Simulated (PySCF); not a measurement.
Gas-phase reaction: 3 HSiNH2 + 6 H = trisilylamine + 2 NH3

Method: PySCF energies plus ideal-gas RRHO corrections (1 bar). † marks an energy on the PBE0/def2-TZVP geometry and frequencies; other levels use their own. 6-31G* has spherical d functions here. Open shells (unrestricted): H (multiplicity 2); the rest are closed-shell singlets. B3LYP is the form with VWN-RPA correlation. HSiNH2: computed as isolated molecules; such fragments, hydroxides, amides, oligomers or adducts are transient or little studied in the gas.

```json
[
 {"level": "B3LYP/6-31G*", "ΔH°(298 K), kJ": "-1738"},
 {"level": "B3LYP/def2-TZVP†", "ΔH°(298 K), kJ": "[?]"},
 {"level": "HF/6-31G*", "ΔH°(298 K), kJ": "-1473"},
 {"level": "M06-2X/def2-TZVP†", "ΔH°(298 K), kJ": "-1774"},
 {"level": "PBE/def2-SVP", "ΔH°(298 K), kJ": "-1670"},
 {"level": "PBE/def2-TZVP†", "ΔH°(298 K), kJ": "-1702"},
 {"level": "PBE0/def2-TZVP", "ΔH°(298 K), kJ": "[?]"},
 {"level": "r2SCAN/def2-TZVP†", "ΔH°(298 K), kJ": "[?]"},
 {"level": "LDA/def2-TZVP†", "ΔH°(298 K), kJ": "-1884"},
 {"level": "ωB97X-V/def2-TZVP†", "ΔH°(298 K), kJ": "[?]"}
]
```

Fill in the missing entries.


- B3LYP/def2-TZVP†, ΔH°(298 K), kJ: -1770
- PBE0/def2-TZVP, ΔH°(298 K), kJ: -1752
- r2SCAN/def2-TZVP†, ΔH°(298 K), kJ: -1804
- ωB97X-V/def2-TZVP†, ΔH°(298 K), kJ: -1818
